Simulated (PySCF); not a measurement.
p-xylylene (C8H8), SMILES C=c1ccc(=C)cc1.

The structure is a stationary point at B3LYP-D3(BJ)/def2-SVP.

The numbers are results of TDA-M06-2X/def2-SVPD in PySCF, not measurements.

Vertical excitations. Isolated molecule, no solvent. State labels are in the subgroup D2h.

```
state  symmetry  energy (eV)  λ (nm)      f                          main pairs
-----  --------  -----------  ------  -----  ----------------------------------
S1          B1u         4.87     255  1.268                      HOMO→LUMO 90 %
S2          B3g         4.96     250  0.000                    HOMO→LUMO+1 94 %
S3          B3g         5.28     235  0.000                    HOMO−1→LUMO 93 %
S4          B3u         5.87     211  0.002                    HOMO→LUMO+2 96 %
S5          B1g         6.18     201  0.000                    HOMO−3→LUMO 93 %
S6          B2g         6.23     199  0.000                    HOMO→LUMO+3 96 %
T1          B1u         2.17     572      0                      HOMO→LUMO 96 %
T2          B3g         3.87     321      0  HOMO→LUMO+1 49 %, HOMO−1→LUMO 45 %
```
Triplets are in the Tamm–Dancoff approximation.
